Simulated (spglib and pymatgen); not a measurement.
CsLa(WO₄)₂: monoclinic, a = 11.0833 Å, b = 11.0990 Å, c = 7.6999 Å, α = 90.00°, β = 129.85°, γ = 90.00°.

Problem. Compute d for (233) and (103) and their interplanar angle.

Solution. d(233) = 1.363 Å, d(103) = 1.696 Å, angle between normals 22.5°; both lie in the zone [3 -1 -1].

Problem. Give the spacings of the planes (3 0 -2) and (132) and the angle between them.

Solution. d(3 0 -2) = 3.412 Å, d(132) = 1.991 Å, angle between normals 98.6°; both lie in the zone [6 -8 9].

Problem. Give the spacings of the planes (0 -1 1) and (123) and the angle between them.

Solution. d(0 -1 1) = 5.218 Å, d(123) = 1.622 Å, angle between normals 45.8°; both lie in the zone [-5 1 1].

The structure is the DFT-relaxed one (GGA, GGA+U or r2SCAN) of Materials Project entry mp-1213173. (spglib and pymatgen; tolerance 0.01 Å.)
